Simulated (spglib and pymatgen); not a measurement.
## BaSeO4 in Pnma

Space group Pnma (No. 62); a = 9.100 Å, b = 5.692 Å, c = 7.403 Å, α = β = γ = 90.00°

```tsv
atom	site	symmetry	x	y	z
Ba	4c	.m.	0.1823	0.2500	0.1577
Se	4c	.m.	0.0639	0.2500	0.6856
O	8d	1	0.0812	0.0149	0.8166
O	4c	.m.	0.1002	0.7500	0.4070
O	4c	.m.	0.1996	0.2500	0.5376
```

Problem. Decompose the zone-centre vibrations into irreducible representations and say which are IR or Raman active.

Solution. Point group mmm, 24 atoms in the primitive cell, 72 modes. Γ = 11Ag + 7B1g + 11B2g + 7B3g + 7Au + 11B1u + 7B2u + 11B3u. Acoustic: B1u + B2u + B3u. IR active: 10B1u + 6B2u + 10B3u. Raman active: 11Ag + 7B1g + 11B2g + 7B3g. Silent: 7Au. (Labels as in phonopy's character tables, standard setting.)

Problem. State what symmetry allows for the dielectric, piezoelectric and elastic tensors.

Solution. 
```
Quantity                                                                                Value
------------------------  -------------------------------------------------------------------
Point group                                                                               mmm
Centre of inversion                                                                       yes
Chiral (Sohncke) group                                                                     no
Spontaneous polarisation                                                            forbidden
Dielectric tensor                                       3 independent; non-zero ε11, ε22, ε33
Piezoelectric tensor                                                                 all zero
Elastic tensor            9 independent; non-zero C11, C12, C13, C22, C23, C33, C44, C55, C66
```

(Cartesian frame: a along x, b in the xy plane; Voigt indices.)

Structure: Materials Project mp-12010, relaxed with DFT. Worked out with spglib and pymatgen to 0.01 Å.
